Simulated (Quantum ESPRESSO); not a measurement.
```
NaRb2YF6
1.0
    0.00000     4.51342     4.51342
    4.51342     0.00000     4.51342
    4.51342     4.51342     0.00000
Rb Na Y F
2 1 1 6
Direct
  0.75000   0.75000   0.75000
  0.25000   0.25000   0.25000
  0.50000   0.50000   0.50000
  0.00000   0.00000   0.00000
  0.75750   0.24250   0.24250
  0.24250   0.75750   0.75750
  0.24250   0.75750   0.24250
  0.75750   0.24250   0.75750
  0.24250   0.24250   0.75750
  0.75750   0.75750   0.24250
```
The geometry is a computed Materials Project entry, not a measured one. It is Rb2NaYF6 in Fm-3m; whether this form has been observed was not checked. Stability against distortions was not tested. Forces on the atoms reach 0.17 eV/Å at this level. The run has no spin polarisation.

With PBE (a modified build of Quantum ESPRESSO; gradients by PAW reconstruction on its ground state; JTH PAW datasets, 30 Ha):

| quantity | PBE |
|---|---|
| Vzz F (a.u.) | 0.096 |

Cores are frozen. Against all-electron runs on small test molecules, this scheme's |Vzz| missed by −6 to +4 % (−29 % in KF) on F. The structure is static (0 K, no zero-point motion).

### Question
What does the LDA, on its own JTH datasets and the same geometry, give?

### Answer
```
quantity        LDA  LDA − PBE
------------  -----  ---------
Vzz F (a.u.)  0.085     -0.011
```

As single numbers, gradients under 0.02 a.u. lie near what cutoff and mesh leave (some 0.003 a.u. in our sweeps).
